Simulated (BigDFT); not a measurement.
Parameter sweep on Cd7, hexagon (Cd7)

```xyz
7

Cd     0.0000     0.0000     0.0000
Cd     3.1104     0.0000     0.0000
Cd     1.5552     2.6937     0.0000
Cd    -1.5552     2.6937     0.0000
Cd    -3.1104     0.0000     0.0000
Cd    -1.5552    -2.6937     0.0000
Cd     1.5552    -2.6937     0.0000
```
Charge 0, spin multiplicity 1.

Base run A: PBE, Daubechies wavelet basis, HGH (Krack) norm-conserving potentials made for PBE, isolated boundary conditions (BigDFT 1.9.6), self-consistent single point.

Its settings: basis = Daubechies wavelets; dft.hgrids = 0.447 bohr; dft.rmult = 6 8; dft.ixc = PBE; potentials = built-in HGH-K PBE; boundary_conditions = free; dft.gnrm_cv = 1e-04; dft.itermax = 80; dft.idsx = 6; dft.nrepmax = 3; dft.norbv = 4; dft.nvirt = 2; dft.gnrm_cv_virt = 1e-03; dft.itermax_virt = 40.

The grid can part forces that symmetry would make equal. The shape was built by hand and not relaxed. No other spin state was tried in this run.

ΔF is the free energy per atom less that of run A. 

```json
[
 {"run": "A", "dft.ncong": "default", "ΔF (meV/atom)": "0.00", "largest force (eV/Å)": "0.528", "iterations": "13"},
 {"run": "B", "dft.ncong": "1", "ΔF (meV/atom)": "0.00", "largest force (eV/Å)": "0.523", "iterations": "16"},
 {"run": "C", "dft.ncong": "2", "ΔF (meV/atom)": "0.00", "largest force (eV/Å)": "0.523", "iterations": "15"},
 {"run": "D", "dft.ncong": "4", "ΔF (meV/atom)": "0.00", "largest force (eV/Å)": "0.521", "iterations": "14"},
 {"run": "E", "dft.ncong": "10", "ΔF (meV/atom)": "0.00", "largest force (eV/Å)": "0.521", "iterations": "12"}
]
```

Runs B, C, D, E reached the same state as A (within 1 meV/atom). The fewest iterations to that state were 12 (E); the most were 16.
